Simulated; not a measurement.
Input and output of a self-consistent single point for ZnF2 (P4_2/mnm, 6 atoms in the cell) (unnamed code).

Level of theory: PBE (plane waves, PAW; the unnamed code).

The change in words: lattice scaled by 0.98. Reference geometry:
```
ZnF2
1.0
    4.70000     0.00000     0.00000
    0.00000     4.70000     0.00000
    0.00000     0.00000     3.13000
Zn F
2 4
Direct
  0.00000   0.00000   0.00000
  0.50000   0.50000   0.50000
  0.30300   0.30300   0.00000
  0.80300   0.19700   0.50000
  0.19700   0.80300   0.50000
  0.69700   0.69700   0.00000
```

Reference input (self-consistent single point, DFT, PBE, plane waves, default PAW files): basis.ecutwfc = 420 eV; kpoints.mp_grid.grid = 5 5 7; hamiltonian.xc = pbe; hamiltonian.pseudopotentials = {kind: paw} (the program's default PAW files); scf.occupations.method = fermi_dirac; scf.occupations.width = 0.01 eV. This run's input differs from it in these lines:

```diff
@@ -3,5 +3,5 @@
   lattice:
-    - [4.700000, 0.000000, 0.000000]
-    - [0.000000, 4.700000, 0.000000]
-    - [0.000000, 0.000000, 3.130000]
+    - [4.606000, 0.000000, 0.000000]
+    - [0.000000, 4.606000, 0.000000]
+    - [0.000000, 0.000000, 3.067400]
   atoms:
```

Log, with long lists cut:

```
SCF iter   1: F=—  HF=-9873.847904 eV  |F-HF|=—  |Δ(HF+E_count)|=         —  Δρ=1.03e-3  dr2=2.67e-4  ethr=1.77e-3  ⟨swp⟩=6.5  Hψ=3451  notcnv=0
all-band conjugate gradients solve this SCF's bands
preconditioner: auto → Resta (q_TF=auto, 2.628 Å⁻¹)
SCF iter   2: F=—  HF=-9873.848834 eV  |F-HF|=—  |Δ(HF+E_count)|=   9.30e-4  Δρ=4.99e-4  dr2=6.47e-5  ethr=5.14e-7  ⟨swp⟩=2.5  Hψ=1766  notcnv=0  defer=45
SCF iter   3: F=—  HF=-9873.848978 eV  |F-HF|=—  |Δ(HF+E_count)|=   1.45e-4  Δρ=2.47e-4  dr2=1.96e-5  ethr=1.24e-7  ⟨swp⟩=2.9  Hψ=1415  notcnv=0  defer=45
SCF iter   4: F=—  HF=-9873.849036 eV  |F-HF|=—  |Δ(HF+E_count)|=   5.73e-5  Δρ=7.07e-5  dr2=2.79e-6  ethr=3.77e-8  ⟨swp⟩=2.6  Hψ=1365  notcnv=0  defer=45
SCF iter   5: F=—  HF=-9873.849040 eV  |F-HF|=—  |Δ(HF+E_count)|=   4.36e-6  Δρ=2.51e-5  dr2=2.89e-7  ethr=5.36e-9  ⟨swp⟩=2.0  Hψ=1223  notcnv=0  defer=45
SCF iter   6: F=-9873.849040 eV  HF=-9873.849040 eV  |F-HF|=2.34e-8  |Δ(HF+E_count)|=   4.39e-8  Δρ=8.50e-6  dr2=3.06e-8  ethr=1.92e-10  ⟨swp⟩=7.6  Hψ=3549  notcnv=0
SCF 1 converged in 6 iterations: F = -9873.849040 eV  dr2 = 3.06e-8
Free energy (F): -9873.849040 eV
Internal energy: -9873.849040 eV  (E = F + TS)
E sigma→0 (E₀):  -9873.849040 eV
Fermi energy:    6.644261 eV
--- Forces (eV/Å), atoms counted from 1 ---
  atom   1  Zn     0.00000000    -0.00000000    -0.00000000
  atom   2  Zn     0.00000000     0.00000000    -0.00000000
  atom   3  F     -0.08504521    -0.08504521    -0.00000000
  atom   4  F     -0.08504521     0.08504521     0.00000000
  atom   5  F      0.08504521    -0.08504521    -0.00000000
  atom   6  F      0.08504521     0.08504521     0.00000000
--- Stress (GPa, compression-positive) ---
       14.680053       0.000000       0.000000
        0.000000      14.680053       0.000000
        0.000000       0.000000      17.082491
  P = ⅓ Tr σ = 15.4809 GPa (154.809 kbar)
  The stress holds the Pulay correction. Without it, at fixed plane waves, as pw.x and ABINIT print it: P = 14.5745 GPa
```

The run converged in 6 iterations. Against the reference run the free energy rises by 45.2 meV/atom, the pressure goes from 6.38 to 15.48 GPa, the largest force goes from 0.020 to 0.120 eV/Å and the gap on the mesh goes from 3.576 to 3.691 eV.

The starting cell has typed, rounded lattice constants, without a prior relaxation at this level. For this run, on top of that: lattice scaled by 0.98. With a pressure of about 15 GPa the cell is away from its equilibrium volume at this level. The unnamed code's pressure includes its estimate of the finite-basis (Pulay) stress. Without the estimate this run gives 14.57 GPa.

Keys are those of the unnamed code.
